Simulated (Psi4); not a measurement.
C4H2F2, singlet, at a GFN2-xTB geometry; PBE/6-31G* (Psi4).

The Psi4 input:
```
memory 2 GB

molecule mol {
0 1
  C    -2.662407   -0.428279   -0.107099
  C    -1.582631    0.089689   -0.187446
  C    -0.326861    0.717640   -0.290078
  C     0.809440    0.118656    0.036714
  F     0.937491   -1.118118    0.493948
  F     2.004043    0.691732   -0.052186
  H    -3.604876   -0.882670   -0.036146
  H    -0.294184    1.733908   -0.652268
}

set basis 6-31g*
set reference rks

energy('pbe')
print_variables()
```

What the program printed (banner, timings and long lists left out):

```
   => Loading Basis Set <=

    Name: 6-31G*
    Role: ORBITAL
    Keyword: BASIS

         ---------------------------------------------------------
                                   SCF
               by Justin Turney, Rob Parrish, Andy Simmonett
                          and Daniel G. A. Smith
                              RKS Reference
         ---------------------------------------------------------

  ==> Geometry <==

    Molecular point group: c1
    Full point group: C1

    Geometry (in Angstrom), charge = 0, multiplicity = 1:

       Center              X                  Y                   Z               Mass
    ------------   -----------------  -----------------  -----------------  -----------------
         C           -2.739729811541    -0.413846018371    -0.119870643496    12.000000000000
         C           -1.659953811541     0.104121981629    -0.200217643496    12.000000000000
         C           -0.404183811541     0.732072981629    -0.302849643496    12.000000000000
         C            0.732117188459     0.133088981629     0.023942356504    12.000000000000
         F            0.860168188459    -1.103685018371     0.481176356504    18.998403162730
         F            1.926720188459     0.706164981629    -0.064957643496    18.998403162730
         H           -3.682198811541    -0.868237018371    -0.048917643496     1.007825032230
         H           -0.371506811541     1.748340981629    -0.665039643496     1.007825032230

  Running in c1 symmetry.

  Rotational constants: A =      0.34358  B =      0.07240  C =      0.05980 [cm^-1]
  Rotational constants: A =  10300.14060  B =   2170.62178  C =   1792.81017 [MHz]
  Nuclear repulsion =  201.181975063946823

  Charge       = 0
  Multiplicity = 1
  Electrons    = 44
  Nalpha       = 22
  Nbeta        = 22

  ==> Algorithm <==

  SCF Algorithm Type is DF.
  DIIS enabled.
  MOM disabled.
  Fractional occupation disabled.
  Guess Type is SAD.
  Energy threshold   = 1.00e-06
  Density threshold  = 1.00e-06
  Integral threshold = 1.00e-12

  ==> Primary Basis <==

  Basis Set: 6-31G*
    Blend: 6-31G*
    Number of shells: 40
    Number of basis functions: 94
    Number of Cartesian functions: 94
    Spherical Harmonics?: false
    Max angular momentum: 2

  ==> DFT Potential <==

   => LibXC <=

    Version 7.1.2
    S. Lehtola, C. Steigemann, M. J. T. Oliveira, and M. A. L. Marques,  SoftwareX 7, 1–5 (2018) (10.1016/j.softx.2017.11.002)

   => Composite Functional: PBE <=

    PBE GGA Exchange-Correlation Functional

    J.P. Perdew et. al., Phys. Rev. Lett., 77(18), 3865-3868, 1996

    Deriv               =              1
    GGA                 =           TRUE
    Meta                =          FALSE

    Exchange Hybrid     =          FALSE
    MP2 Hybrid          =          FALSE

   => Exchange Functionals <=

    1.0000     XC_GGA_X_PBE

   => Correlation Functionals <=

    1.0000     XC_GGA_C_PBE

   => LibXC Density Thresholds  <==

    XC_GGA_C_PBE:  1.00E-12
    XC_GGA_X_PBE:  1.00E-15

   => Molecular Quadrature <=

    Radial Scheme          =       TREUTLER
    Pruning Scheme         =           NONE
    Nuclear Scheme         =       TREUTLER

    Blocking Scheme        =         OCTREE
    BS radius alpha        =              1
    Pruning alpha          =              1
    Radial Points          =             75
    Spherical Points       =            302
    Total Points           =         170486
    Total Blocks           =           1317
    Max Points             =            256
    Max Functions          =             92
    Weights Tolerance      =       1.00E-15

   => Loading Basis Set <=

    Name: (6-31G* AUX)
    Role: JKFIT
    Keyword: DF_BASIS_SCF

  ==> Integral Setup <==

  SCF_SUBTYPE=INCORE selected. In-core MEM_DF algorithm will be used.
  Using in-core AOs.

  ==> MemDFJK: Density-Fitted J/K Matrices <==

    J tasked:                   Yes
    K tasked:                    No
    wK tasked:                   No
    Algorithm:                 Core
    Schwarz Cutoff:           1E-12
    Mask sparsity (%):       3.5763
    Fitting Condition:        1E-10

   => Auxiliary Basis Set <=

  Basis Set: (6-31G* AUX)
    Blend: CC-PVDZ-JKFIT
    Number of shells: 162
    Number of basis functions: 536
    Number of Cartesian functions: 536
    Spherical Harmonics?: false
    Max angular momentum: 3

  Minimum eigenvalue in the overlap matrix is 3.8431623253E-04.
  Reciprocal condition number of the overlap matrix is 5.7911290304E-05.
    Using symmetric orthogonalization.

  ==> Pre-Iterations <==

  SCF Guess: Superposition of Atomic Densities via on-the-fly atomic UHF (no occupation information).

   -------------------------
    Irrep   Nso     Nmo
   -------------------------
     A         94      94
   -------------------------
    Total      94      94
   -------------------------

  ==> Iterations <==

                           Total Energy        Delta E     RMS |[F,P]|

   @DF-RKS iter SAD:  -352.43909682781441   -3.52439e+02   0.00000e+00
   @DF-RKS iter   1:  -352.46314670018944   -2.40499e-02   8.41084e-03 ADIIS/DIIS
   @DF-RKS iter   2:  -351.91893224269455    5.44214e-01   1.26642e-02 ADIIS/DIIS
   @DF-RKS iter   3:  -352.76146729963671   -8.42535e-01   3.46444e-03 ADIIS/DIIS
   @DF-RKS iter   4:  -352.81603499630813   -5.45677e-02   9.83621e-04 ADIIS/DIIS
   @DF-RKS iter   5:  -352.81747850408919   -1.44351e-03   8.73816e-04 ADIIS/DIIS
   @DF-RKS iter   6:  -352.82080334872762   -3.32484e-03   1.55137e-04 ADIIS/DIIS
   @DF-RKS iter   7:  -352.82090884530231   -1.05497e-04   5.00114e-05 DIIS
   @DF-RKS iter   8:  -352.82091765451747   -8.80922e-06   1.14628e-05 DIIS
   @DF-RKS iter   9:  -352.82091806259103   -4.08074e-07   5.75848e-06 DIIS
   @DF-RKS iter  10:  -352.82091817456569   -1.11975e-07   7.60180e-07 DIIS
  Energy and wave function converged.

  ==> Post-Iterations <==

   Electrons on quadrature grid:
      Ntotal   =   44.0000014127 ; deviation = 1.413e-06

    Orbital Energies [Eh]
    ---------------------

    Doubly Occupied:

[...]
      22A     -0.204837

    Virtual:

[...]
    Final Occupation by Irrep:
              A
    DOCC [    22 ]
    NA   [    22 ]
    NB   [    22 ]

  @DF-RKS Final Energy:  -352.82091817456569

   => Energetics <=

    Nuclear Repulsion Energy =            201.1819750639468225
    One-Electron Energy =                -883.3435661452655268
    Two-Electron Energy =                 372.2400916543778635
    DFT Exchange-Correlation Energy =     -42.8994187476248783
    Empirical Dispersion Energy =           0.0000000000000000
    VV10 Nonlocal Energy =                  0.0000000000000000
    Total Energy =                       -352.8209181745656906

Computation Completed

Properties will be evaluated at   0.000000,   0.000000,   0.000000 [a0]

Properties computed using the SCF density matrix

 Multipole Moments:

 ------------------------------------------------------------------------------------
     Multipole            Electronic (a.u.)      Nuclear  (a.u.)        Total (a.u.)
 ------------------------------------------------------------------------------------

 L = 1.  Multiply by 2.5417464519 to convert [e a0] to [Debye]
 Dipole X            :          6.3273313           -6.4292483           -0.1019171
 Dipole Y            :         -1.0345998            1.2000728            0.1654730
 Dipole Z            :          0.9924657           -1.0619549           -0.0694892
 Magnitude           :                                                    0.2063908

 ------------------------------------------------------------------------------------

  Variable Map:
  ----------------------------------------------------------------------------
[...]
  Array Variable Map:
  ----------------------------------------------------------------------------
[...]
[...]
```
